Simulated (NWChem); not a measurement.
Molecule: CH3ClCrOS; SMILES [CH3][Cr](=[O])(=[S])[Cl]

Program: NWChem. Medium grid unless said otherwise, to which SCAN and Minnesota functionals are sensitive. Geometry: optimised at B3LYP/6-31G* (spherical d). Not confirmed as a minimum by frequencies. Hybrids' shares of exact exchange are those that their runs print; pure functionals count as 0. The functionals differ in more than this share.

```
row                 share of exact exchange  orbital gap (eV)
------------------  -----------------------  ----------------
PBE/def2-SVP                           0.00              1.60
BP86/def2-SVP                          0.00              1.60
B3LYP/def2-SVP                         0.20              3.20
M06/def2-SVP                           0.27          withheld
BHandHLYP/def2-SVP                     0.50              5.79
M06-2X/def2-SVP                        0.54              5.98
```

**Question.** Fit a straight line of the last column on the one before it, predict the withheld value, and compare with the run.

**Answer.** 
1. Means of the 5 shown rows: x = 0.248, y = 3.634. Slope Σ(x − x̄)(y − ȳ)/Σ(x − x̄)² = 2.258/0.2741 = 8.239; intercept 1.591.
2. The shown rows scatter about the line by 0.048 (root mean square); the largest residual is +0.08, at BHandHLYP/def2-SVP.
3. At x = 0.27 (M06/def2-SVP; inside the shown range) the line gives 3.82.
4. The run gives 3.54, -0.28 from the line, 5.8 times the scatter.
